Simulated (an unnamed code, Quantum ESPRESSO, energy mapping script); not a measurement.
# VBr2O: exchange couplings from total energies, part 2 of 2

Aim: the exchange couplings of VBr2O from the energies of a few collinear orders, and the ordering temperature that they give.

PBE with U = 3.52 eV on V d, ortho-atomic projectors; plane waves, U on orthogonalised atomic orbitals unless named otherwise, collinear spin, no spin–orbit coupling.

So far. Step 3 (Run 2 (compensated +−; cell A, 8 atoms)): The run ends antiferromagnetic, 17.82 meV a magnetic atom above the parallel order of its cell, a difference that unlike orbital or electronic states can set, not exchange alone. Step 4 (Order 3: parallel, cell B of 8 atoms): The run ends ferromagnetic. For each magnetic atom its energy differs from the parallel run of the first cell by -0.68 meV, an error that one common reference would have brought in.

## 5. Order 4: compensated +−, cell B of 8 atoms

Level of this step: PBE with U = 3.52 eV on V d, ortho-atomic projectors, PseudoDojo potentials (Quantum ESPRESSO).

This order reverses 0 of the 2 neighbours at 3.60 Å and 2 of the 2 neighbours at 3.67 Å, counted for an average magnetic atom.

File pw.in:

```
&control
  calculation = 'scf'
  prefix = 'pw'
  outdir = './tmp/'
  pseudo_dir = './pseudo/'
  verbosity = 'low'
/
&system
  ibrav = 0
  nat = 8
  ntyp = 4
  ecutwfc = 75.9998
  ecutrho = 303.999
  nbnd = 46
  occupations = 'smearing'
  smearing = 'fd'
  degauss = 0.00367493
  nspin = 2
  starting_magnetization(1) = 0.1538
  starting_magnetization(2) = -0.1538
/
&electrons
  conv_thr = 2.0e-08
  electron_maxstep = 120
  mixing_beta = 0.3
  mixing_mode = 'plain'
/
ATOMIC_SPECIES
  V1 50.9415 V.upf
  V2 50.9415 V.upf
  Br 79.9040 Br.upf
  O 15.9990 O.upf
CELL_PARAMETERS angstrom
  -3.60393272 0.00000000 0.00000000
  1.73639396 -1.86188095 6.57120626
  0.00194192 7.33444038 0.00000000
ATOMIC_POSITIONS crystal
  V1 0.00000000 0.00000000 0.00000000
  V2 0.00000000 0.00000000 0.50000000
  Br 0.13002258 0.26932662 0.31832140
  Br 0.13002258 0.26932662 0.81832140
  Br 0.86997742 0.73067338 0.68167860
  Br 0.86997742 0.73067338 0.18167860
  O 0.50000000 0.00000000 0.00000000
  O 0.50000000 0.00000000 0.50000000
K_POINTS automatic
  6 3 3 0 0 0
HUBBARD {ortho-atomic}
U V1-3d 3.52
U V2-3d 3.52
```

Run with:

```sh
> OMP_NUM_THREADS=1 mpirun -n 4 pw.x -nk 4 -in pw.in > pw.out
```

What it wrote:

```text
[banner, memory and clock lines left out]
Program PWSCF v.7.5 starts
[...]
Message from routine set_cutoff:
     ecutrho < 4*ecutwfc, are you sure?
[...]
unit-cell volume          =    1172.1558 (a.u.)^3
     number of atoms/cell      =            8
[...]
number of electrons       =        66.00
     number of Kohn-Sham states=           46
[...]
The total energy is F=E-TS. E is the sum of the following terms:
     one-electron contribution =    -343.84334232 Ry
     hartree contribution      =     192.83361493 Ry
     xc contribution           =    -103.70038897 Ry
     ewald contribution        =    -233.02903830 Ry
     Hubbard energy            =       0.42704648 Ry
     total magnetization       =     0.00 Bohr mag/cell
     absolute magnetization    =     3.23 Bohr mag/cell
     convergence has been achieved in  17 iterations
[key lines of the parts left out:]
!    total energy              =    -487.31211413 Ry
the Fermi energy is     4.8092 ev
```

Hardware: 4 MPI ranks of Arm Neoverse V1, shared host.

The run ends antiferromagnetic, 3.77 meV a magnetic atom above the parallel order of its cell, a difference that unlike orbital or electronic states can set, not exchange alone.

## 6. Parallel start in cell C (8 atoms)

A new cell needs its own zero of energy.

The cell differs from that of the last finished run.

File pw.in:

```
&control
  calculation = 'scf'
  prefix = 'pw'
  outdir = './tmp/'
  pseudo_dir = './pseudo/'
  verbosity = 'low'
/
&system
  ibrav = 0
  nat = 8
  ntyp = 3
  ecutwfc = 75.9998
  ecutrho = 303.999
  nbnd = 48
  occupations = 'smearing'
  smearing = 'fd'
  degauss = 0.00367493
  nspin = 2
  starting_magnetization(1) = 0.1538
/
&electrons
  conv_thr = 2.0e-08
  electron_maxstep = 120
  mixing_beta = 0.3
  mixing_mode = 'plain'
/
ATOMIC_SPECIES
  V 50.9415 V.upf
  Br 79.9040 Br.upf
  O 15.9990 O.upf
CELL_PARAMETERS angstrom
  0.00097096 3.66722019 0.00000000
  1.86656780 -1.80533924 -6.57120626
  -7.20786545 0.00000000 0.00000000
ATOMIC_POSITIONS crystal
  V 0.00000000 0.00000000 0.50000000
  V 0.00000000 0.00000000 0.00000000
  Br 0.36731617 0.73067338 0.93034798
  Br 0.36731617 0.73067338 0.43034798
  Br 0.63268383 0.26932662 0.06965202
  Br 0.63268383 0.26932662 0.56965202
  O 0.00000000 0.00000000 0.25000000
  O 0.00000000 0.00000000 0.75000000
K_POINTS automatic
  6 3 3 0 0 0
HUBBARD {ortho-atomic}
U V-3d 3.52
```

What it wrote:

```text
[banner, memory and clock lines left out]
Program PWSCF v.7.5 starts
[...]
Message from routine set_cutoff:
     ecutrho < 4*ecutwfc, are you sure?
[...]
unit-cell volume          =    1172.1558 (a.u.)^3
     number of atoms/cell      =            8
[...]
number of electrons       =        66.00
     number of Kohn-Sham states=           48
[...]
The total energy is F=E-TS. E is the sum of the following terms:
     one-electron contribution =    -343.86819761 Ry
     hartree contribution      =     192.86318956 Ry
     xc contribution           =    -103.70511507 Ry
     ewald contribution        =    -233.02903833 Ry
     Hubbard energy            =       0.42655998 Ry
     total magnetization       =     2.00 Bohr mag/cell
     absolute magnetization    =     3.45 Bohr mag/cell
     convergence has been achieved in  18 iterations
[key lines of the parts left out:]
!    total energy              =    -487.31273121 Ry
the Fermi energy is     4.6362 ev
```

The run ends ferromagnetic. For each magnetic atom its energy differs from the parallel run of the first cell by -0.69 meV, an error that one common reference would have brought in.

## 7. Compensated +− start in cell C (8 atoms)

This order reverses 2 of the 2 neighbours at 3.60 Å and 0 of the 2 neighbours at 3.67 Å, counted for an average magnetic atom.

Changes to pw.in since step 6:

```diff
@@ -10,6 +10,6 @@
   nat = 8
-  ntyp = 3
+  ntyp = 4
   ecutwfc = 75.9998
   ecutrho = 303.999
-  nbnd = 48
+  nbnd = 46
   occupations = 'smearing'
@@ -19,2 +19,3 @@
   starting_magnetization(1) = 0.1538
+  starting_magnetization(2) = -0.1538
 /
@@ -27,3 +28,4 @@
 ATOMIC_SPECIES
-  V 50.9415 V.upf
+  V1 50.9415 V.upf
+  V2 50.9415 V.upf
   Br 79.9040 Br.upf
@@ -35,4 +37,4 @@
 ATOMIC_POSITIONS crystal
-  V 0.00000000 0.00000000 0.50000000
-  V 0.00000000 0.00000000 0.00000000
+  V1 0.00000000 0.00000000 0.50000000
+  V2 0.00000000 0.00000000 0.00000000
   Br 0.36731617 0.73067338 0.93034798
@@ -46,2 +48,3 @@
 HUBBARD {ortho-atomic}
-U V-3d 3.52
+U V1-3d 3.52
+U V2-3d 3.52
```

What it wrote:

```text
[banner, memory and clock lines left out]
Program PWSCF v.7.5 starts
[...]
Message from routine set_cutoff:
     ecutrho < 4*ecutwfc, are you sure?
[...]
unit-cell volume          =    1172.1558 (a.u.)^3
     number of atoms/cell      =            8
[...]
number of electrons       =        66.00
     number of Kohn-Sham states=           46
[...]
The total energy is F=E-TS. E is the sum of the following terms:
     one-electron contribution =    -343.77497229 Ry
     hartree contribution      =     192.75168052 Ry
     xc contribution           =    -103.68617201 Ry
     ewald contribution        =    -233.02903833 Ry
     Hubbard energy            =       0.42818171 Ry
     total magnetization       =    -0.00 Bohr mag/cell
     absolute magnetization    =     2.67 Bohr mag/cell
     convergence has been achieved in  15 iterations
[key lines of the parts left out:]
!    total energy              =    -487.31032127 Ry
the Fermi energy is     4.9244 ev
```

Hardware: 4 MPI ranks.

The run ends antiferromagnetic, 15.96 meV a magnetic atom above the parallel order of its cell, a difference that unlike orbital or electronic states can set, not exchange alone.

## 8. Order 7: parallel, cell D of 8 atoms

A new cell needs its own zero of energy.

This run holds the same structure in another cell (a 3.667 → 3.604 Å, b 7.066 → 3.667 Å, c 7.208 → 13.143 Å, α 105.3 → 89.8°, β 90.0 → 89.4°, γ 104.8 → 90.0°).

File pw.in:

```
&control
  calculation = 'scf'
  prefix = 'pw'
  outdir = './tmp/'
  pseudo_dir = './pseudo/'
  verbosity = 'low'
/
&system
  ibrav = 0
  nat = 8
  ntyp = 3
  ecutwfc = 75.9998
  ecutrho = 303.999
  nbnd = 48
  occupations = 'smearing'
  smearing = 'fd'
  degauss = 0.00367493
  nspin = 2
  starting_magnetization(1) = 0.1538
/
&electrons
  conv_thr = 2.0e-08
  electron_maxstep = 120
  mixing_beta = 0.3
  mixing_mode = 'plain'
/
ATOMIC_SPECIES
  V 50.9415 V.upf
  Br 79.9040 Br.upf
  O 15.9990 O.upf
CELL_PARAMETERS angstrom
  -3.60393272 0.00000000 0.00000000
  -0.00097096 -3.66722019 0.00000000
  -0.13017384 -0.05654172 13.14241251
ATOMIC_POSITIONS crystal
  V 0.50000000 0.50000000 0.50000000
  V 0.00000000 0.00000000 0.00000000
  Br 0.49535927 0.99802052 0.63466331
  Br 0.99535927 0.49802052 0.13466331
  Br 0.00464073 0.50197948 0.86533669
  Br 0.50464073 0.00197948 0.36533669
  O 0.00000000 0.50000000 0.50000000
  O 0.50000000 0.00000000 0.00000000
K_POINTS automatic
  6 6 2 0 0 0
HUBBARD {ortho-atomic}
U V-3d 3.52
```

What it wrote:

```text
[banner, memory and clock lines left out]
Program PWSCF v.7.5 starts
[...]
Message from routine set_cutoff:
     ecutrho < 4*ecutwfc, are you sure?
[...]
unit-cell volume          =    1172.1558 (a.u.)^3
     number of atoms/cell      =            8
[...]
number of electrons       =        66.00
     number of Kohn-Sham states=           48
[...]
The total energy is F=E-TS. E is the sum of the following terms:
     one-electron contribution =    -343.86896088 Ry
     hartree contribution      =     192.86396439 Ry
     xc contribution           =    -103.70516298 Ry
     ewald contribution        =    -233.02903846 Ry
     Hubbard energy            =       0.42656478 Ry
     total magnetization       =     2.00 Bohr mag/cell
     absolute magnetization    =     3.45 Bohr mag/cell
     convergence has been achieved in  19 iterations
[key lines of the parts left out:]
!    total energy              =    -487.31276121 Ry
the Fermi energy is     4.6358 ev
```

The run ends ferromagnetic. For each magnetic atom its energy differs from the parallel run of the first cell by -0.89 meV, an error that one common reference would have brought in.

## 9. Run 8 (compensated +−; cell D, 8 atoms)

Reversing part of the moments probes the couplings between the two sets.

Changes to pw.in since step 8:

```diff
@@ -10,6 +10,6 @@
   nat = 8
-  ntyp = 3
+  ntyp = 4
   ecutwfc = 75.9998
   ecutrho = 303.999
-  nbnd = 48
+  nbnd = 46
   occupations = 'smearing'
@@ -19,2 +19,3 @@
   starting_magnetization(1) = 0.1538
+  starting_magnetization(2) = -0.1538
 /
@@ -27,3 +28,4 @@
 ATOMIC_SPECIES
-  V 50.9415 V.upf
+  V1 50.9415 V.upf
+  V2 50.9415 V.upf
   Br 79.9040 Br.upf
@@ -35,4 +37,4 @@
 ATOMIC_POSITIONS crystal
-  V 0.50000000 0.50000000 0.50000000
-  V 0.00000000 0.00000000 0.00000000
+  V1 0.50000000 0.50000000 0.50000000
+  V2 0.00000000 0.00000000 0.00000000
   Br 0.49535927 0.99802052 0.63466331
@@ -46,2 +48,3 @@
 HUBBARD {ortho-atomic}
-U V-3d 3.52
+U V1-3d 3.52
+U V2-3d 3.52
```

What it wrote:

```text
Program PWSCF v.7.5 starts
[...]
Message from routine set_cutoff:
     ecutrho < 4*ecutwfc, are you sure?
[...]
unit-cell volume          =    1172.1558 (a.u.)^3
     number of atoms/cell      =            8
[...]
number of electrons       =        66.00
     number of Kohn-Sham states=           46
     kinetic-energy cutoff     =      75.9998  Ry
     charge density cutoff     =     303.9990  Ry
[...]
total energy              =    -487.31272970 Ry
     estimated scf accuracy    <       0.00001270 Ry
     total magnetization       =    -0.00 Bohr mag/cell
     absolute magnetization    =     3.51 Bohr mag/cell
     iteration # 13     ecut=    76.00 Ry     beta= 0.30
[...]
total energy              =    -487.31274441 Ry
     estimated scf accuracy    <       0.00000389 Ry
     total magnetization       =     0.00 Bohr mag/cell
     absolute magnetization    =     3.48 Bohr mag/cell
     iteration # 14     ecut=    76.00 Ry     beta= 0.30
```

The run was stopped unfinished when the time set aside for it ran out, so what it printed is not taken as a result.

## 10. The fit

Each energy difference is a sum of couplings weighted by the pairs that the order reverses. A few near shells are fitted to the differences by least squares. Energies are those extrapolated to zero occupation width, not the free energies F.

The orders that converged (zero: parallel moments in the same cell):

```csv
order,atoms,energy (meV a magnetic atom),moments (μB),moments kept as typed,"opposed neighbours at 3.60, 3.67 Å"
parallel in cell A,8,0.00,0.93,yes,"0, 0"
compensated +− in cell A,8,17.82,0.84,yes,"2, 2"
parallel in cell B,8,0.00,0.93,yes,"0, 0"
compensated +− in cell B,8,3.77,0.91,yes,"0, 2"
parallel in cell C,8,0.00,0.93,yes,"0, 0"
compensated +− in cell C,8,15.96,0.85,yes,"2, 0"
parallel in cell D,8,0.00,0.93,yes,"0, 0"
```

Fitted to E = −Σ J e·e over ordered pairs of unit vectors (J > 0 favours parallel moments):

```
pair  distance (Å)  neighbours  J (meV)
 V–V          3.60           2     3.83
 V–V          3.67           2    0.784
```

## 11. What came out

| Property | Result |
| --- | --- |
| couplings | not to be trusted |

In words: The warning signs here (open shells started apart) can come from unlike orbital states, and these open shells were not started from one set of occupation matrices, so the fitted couplings are not taken as the crystal's.

9 further runs of the session are left out of this account and of its counts and ranges: runs hit by known faults of a program or its files, repeats, responses too ill-conditioned to give a U, cells squeezed past sense, harmless faults, or fits whose shells could not be counted again from the structure.

[Logs and program files are shortened in this print: banners, set-up blocks, solver, clock and traceback lines can be left out without a mark of their own.]

[Logs are printed without paths, hosts, clocks, repeated set-up lines and the standing remarks that a program may print on its own settings, such as how far it seeks lower states.]

[Hosts, paths, dates, database ids (printed as entryN), source tags and the programs' standing remarks are cut or masked in the printed files.]

[Where a cell is said to come from a database of computed structures, the database is the Materials Project.]
